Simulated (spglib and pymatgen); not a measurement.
This cell was written in a non-standard basis with a shifted origin.

```cif
data_Cs4
_chemical_formula_sum 'Cs4'
_space_group_name_H-M_alt 'P 1'
_space_group_IT_number 1
_cell_length_a 5.56591
_cell_length_b 19.33981
_cell_length_c 5.56591
_cell_angle_alpha 81.727
_cell_angle_beta 120.000
_cell_angle_gamma 106.726
loop_
_space_group_symop_operation_xyz
  'x, y, z'
loop_
_atom_site_label
_atom_site_type_symbol
_atom_site_fract_x
_atom_site_fract_y
_atom_site_fract_z
_atom_site_occupancy
Cs1 Cs 0.70557 0.81880 0.03331 1
Cs2 Cs 0.28891 0.06880 0.69998 1
Cs3 Cs 0.20557 0.31880 0.03331 1
Cs4 Cs 0.12224 0.56880 0.36664 1
```

### Question
What is the symmetry of this crystal? Give space group, standard cell and sites.

### Answer
Hexagonal, point group 6/mmm, Pearson symbol hP4; the primitive cell holds 4 atoms. Sites, in one of the equivalent choices of origin:

Space group P6₃/mmc (No. 194); a = 5.5659 Å, b = 5.5659 Å, c = 18.5216 Å, α = 90.00°, β = 90.00°, γ = 120.00°

| atom | site | symmetry | x | y | z |
|---|---|---|---|---|---|
| Cs | 2a | -3m. | 0.0000 | 0.0000 | 0.0000 |
| Cs | 2c | -6m2 | 0.3333 | 0.6667 | 0.2500 |

Coordinates from mp-639727 of the Materials Project (computed, not measured). (spglib and pymatgen; tolerance 0.01 Å.)
